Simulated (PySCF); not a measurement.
Gas-phase reaction: 2 GeCl3 → 2 GeCl2 + Cl2

Energies from PySCF, thermal terms from the rigid-rotor harmonic-oscillator model, ideal gas at 1 bar. † marks an energy on the PBE0/def2-TZVP geometry and frequencies; other levels use their own. 6-31G* has spherical d functions here. Open shells (unrestricted): GeCl3 (multiplicity 2); the rest are closed-shell singlets. B3LYP is the form with VWN-RPA correlation. Ge: all electrons, no relativistic terms. GeCl3: computed as isolated molecules; such fragments, hydroxides, amides, oligomers or adducts are transient or little studied in the gas. The harmonic model lacks anharmonicity and excited electronic states, which grow with temperature; levels with a mode under 35 cm⁻¹ are left out.

ΔH° and ΔS° at 298 K: B3LYP/6-31G* 141 kJ, 139 J/K; B3LYP/def2-TZVP† 131 kJ, 141 J/K; BLYP/def2-TZVP† 104 kJ, 141 J/K.

Task: With the heat capacities included, give log10 K (1 bar) at 500, 1000, 1200, 1400, 1800 K from B3LYP/6-31G*, B3LYP/def2-TZVP†, BLYP/def2-TZVP†.

Result: 
```
T (K)  B3LYP/6-31G*  B3LYP/def2-TZVP†  BLYP/def2-TZVP†
-----  ------------  ----------------  ---------------
500            -7.5              -6.4             -3.5
1000           -0.4               0.2              1.7
1200            0.7               1.3              2.5
1400            1.5               2.0              3.1
1800            2.6               3.0              3.8
```
